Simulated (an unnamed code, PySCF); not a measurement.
Process, species as SMILES: Cc1cccnc1 + 10 [H][H] (H2) -> 6 C (CH4) + N (NH3)
Geometries: B3LYP-D3(BJ)/def2-TZVP minima from the unnamed code. Unstable Hartree-Fock reference: Cc1cccnc1.

Quantity: energy of full hydrogenation (enthalpy at 298 K, with B3LYP-D3(BJ) rigid-rotor harmonic-oscillator terms from PySCF), in eV. Correlated levels leave the core frozen unless marked. Spin-orbit coupling is left out. Non-relativistic. CBS marks a two-point X^-3 extrapolation of the correlation energy; Hartree-Fock from the larger set.

| level | program | energy of full hydrogenation (eV) | minus last row |
|---|---|---|---|
| HF/6-31G | unnamed code | -7.90 | -1.62 |
| PBE/def2-TZVPD | unnamed code | -6.11 | 0.17 |
| revPBE-D3(BJ)/def2-TZVPD | unnamed code + dftd3 | -5.47 | 0.81 |
| r2SCANh/def2-TZVPD | unnamed code | -6.36 | -0.08 |
| wB97X/def2-TZVPD | unnamed code | -6.97 | -0.69 |
| SCS-MP2/6-31G* | unnamed code | -5.44 | 0.84 |
| CCSD(T)/CBS(cc-pVTZ,cc-pVQZ) | unnamed code | -6.28 | 0.00 |
